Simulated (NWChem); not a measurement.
```csv
,SMILES,formula,geometry optimised at
A,OBOC,CH5BO2,PBE0/def2-SVP
B,[GaH]([O]C)[OH],CH5GaO2,PBE0/def2-SVP
C,[AlH]([O]C)[OH],CH5AlO2,PBE0/def2-SVP
D,[CH3][In]([F])[OH],CH4FInO,PBE0/def2-SVP
```

Task: Rank by lowest singlet excitation energy, lowest first, as NWChem gives it at CAM-B3LYP/def2-SVPD, TDA; def2 core potentials past Kr. Flexible species stand in one conformer each, which need not be the lowest.

Result: D (5.93 eV), B (6.45 eV), C (6.89 eV), A (7.99 eV)
